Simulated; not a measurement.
**Step by step: energy of one form of IrW over another**

Consider the energy of one form of IrW over another. The value is E(A) − E(B), in meV per atom.

A: IrW (P4/mmm), 2 atoms in the cell; this is a structure built by hand that this text hasn't matched to a measured one; spin state with PBE: run without spin.
```xyz
2
Lattice="2.7760 0.0000 0.0000 0.0000 2.7760 0.0000 0.0000 0.0000 3.9340" Properties=species:S:1:pos:R:3 pbc="T T T"
Ir     0.0000     0.0000     0.0000
W      1.3880     1.3880     1.9670
```

B: IrW (Pmma), 4 atoms in the cell; this is a structure built by hand that this text hasn't matched to a measured one; spin state with PBE: run without spin.
```
IrW
1.0
    0.00000    -2.78346     0.00000
   -4.48358     0.00000     0.00000
    0.00000     0.00000    -4.85640
Ir W
2 2
Direct
  0.00000   0.75000   0.17665
  0.00000   0.25000   0.82335
  0.50000   0.75000   0.67247
  0.50000   0.25000   0.32753
```

Method: PAW, neutral cells at 0 K with nuclei at rest, on structures from PBE. The program runs with its default PAW set. A dispersion term (D3(BJ), or D4 for r2SCAN) was computed beside these levels and is taken off wherever the name lacks it. The runs are scalar-relativistic, without spin-orbit coupling.

Total energies of the cells in eV, at zero smearing width. They compare only within one column; the weights balance every element.

| cell | atoms | weight | PBE |
|---|---|---|---|
| A: IrW (P4/mmm) | 2 | +2 | -22320.70925 |
| B: IrW (Pmma) | 4 | −1 | -44641.48333 |

PBE: 2 × (-22320.70925) − (-44641.48333) = 0.065 eV; dividing by 4 atoms gives 16 meV/atom.

What follows from the PBE value: Against the thermal energy at 300 K, k_BT = 25.9 meV, the difference of 16.2 meV per atom is 0.63 k_BT. To turn the order at 1000 K, where k_BT = 86.2 meV, the higher one would need 0.19 k_B per atom more entropy.
